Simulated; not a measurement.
Seven cases of atomisation energy with Al to Br (electronic energies, kcal/mol); geometries: B3LYP-D3(BJ)/def2-TZVP. The cases were drawn at random from those of this class that have a high level and all functionals, leaving out states under which another spin lies or may lie. Left out are anions, K, Ca, elements past Kr, ionisation of Li, Na and Mg, pi-pi* triplets of linear molecules and other triplets made from a closed-shell parent. Runs that doubt their state, and full CI more than 15 mEh from coupled cluster, are set aside; a case stays where another high level and all functionals remain. AFQMC serves as high level only in triple zeta or larger, with a steady walk, a bar under 0.8 kcal/mol and agreement with other high levels or trials where they ran; where none ran, an unstable determinant or (outside 3d species) a high T1 diagnostic also bars it, so strongly correlated cases are thinned. No case was kept or dropped by the size of a functional's miss. High levels with a bar over 0.5 kcal/mol are left out too, and the seventh case lies inside the range of the six. Affinities count positive where energy is released, gaps as the second state minus the first. PBE0 is by the program in def2-TZVPD. High levels: P = CCSD(T)/CBS(cc-pV(Q+d)Z,cc-pV(5+d)Z) + [CCSDT(Q) - CCSD(T)]/cc-pV(5+d)Z + [FCI - CCSDT(Q)]/cc-pV(T+d)Z + core + X2C; Q = CCSD(T)/CBS(cc-pV(Q+d)Z,cc-pV(5+d)Z) + [CCSDT(Q) - CCSD(T)]/cc-pV(D+d)Z + core + X2C; R = CCSD(T)/CBS(cc-pV(T+d)Z,cc-pV(Q+d)Z) + [CCSDT(Q) - CCSD(T)]/cc-pV(D+d)Z + core + X2C. Radicals and triplets start from unrestricted determinants; spin-orbit coupling is neglected. CBS(X,Y): correlation extrapolated as X^-3, Hartree-Fock from the larger set (Q,5: extrapolated as (X+1)exp(-9√X)). A bracket is a step between two methods taken in the basis named. The functionals are non-relativistic, so their misses hold any scalar relativity. '+ core + X2C': CCSD(T) terms for core correlation (cc-pwCVTZ, 1s frozen past Ne) and scalar relativity (cc-pVTZ-DK). Full CI freezes restricted core orbitals, also for open shells; the composite that ends in it estimates full CI at the basis-set limit. Where a partner has so few electrons that a lower coupled-cluster level is exact, that level stands in. The restricted determinant of C2H2Cl2 (C=C(Cl)Cl, singlet) is unstable towards broken spin symmetry in at least one set run. The determinant of HSi ([SiH], doublet) is a saddle point of the SCF energy; a lower one exists, which strains HF and MP2. The spin of H2Al ([AlH2], doublet) was assumed, and the state is the lowest solution found for it.

```json
[
 {"case": "SiH (SMILES [SiH], doublet)", "PBE0": "71.4", "level": "P", "high level": "73.7"},
 {"case": "H3BS2O (SMILES OB(S)S)", "PBE0": "602.4", "level": "Q", "high level": "606.2"},
 {"case": "HSiOF3 (trifluoro(hydroxy)silane, SMILES O[Si](F)(F)F)", "PBE0": "635.0", "level": "R", "high level": "659.2"},
 {"case": "C2H2Cl2 (SMILES C=C(Cl)Cl)", "PBE0": "525.5", "level": "R", "high level": "521.5"},
 {"case": "SiCl3 (SMILES Cl[Si](Cl)Cl, doublet)", "PBE0": "276.3", "level": "R", "high level": "276.7"},
 {"case": "SiHCl3 (trichlorosilane, SMILES Cl[SiH](Cl)Cl)", "PBE0": "367.3", "level": "Q", "high level": "374.6"},
 {"case": "AlH2 (SMILES [AlH2], doublet)", "PBE0": "121.9", "level": "P", "high level": "withheld"}
]
```

Question: Fit a straight line from PBE0 to the high level over the first six rows by least squares, predict the seventh, and compare with the calculation.

Answer: Means: PBE0 412.98, high level 418.65. Sxx = 235279, Sxy = 239747, slope 1.0190, intercept -2.18 kcal/mol; residual standard deviation 10.0 kcal/mol. Seventh row: 1.0190·(121.9) -2.18 = 122.0 kcal/mol. The calculation gave 123.9 kcal/mol: the line differs from it by -1.9, PBE0 itself by -2.0.
